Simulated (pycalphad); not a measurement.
Computed with pycalphad from the COST 507 light-alloy database (1999), at 1 atm. The data set is of 1999 and partly superseded. Amounts are mole fractions of atoms.

Question: Give the equilibrium state of Sn-1.88Al (at.%) at 77 °C.

Answer: 
```
T = 350.00 K, P = 101325 Pa, N = 1 mol of atoms
G = -17881 J/mol, H = 1437 J/mol, S = 55.19 J/(mol K)  (SER reference)
chemical potentials (J/mol): Sn -18031, Al -10010
phase             fraction      x(Sn)      x(Al)
BCT_A5              0.9820     0.9992   0.000769
FCC_A1              0.0180   1.98e-07     1.0000
```

FCC_A1 is fcc; BCT_A5 is bct (Sn).
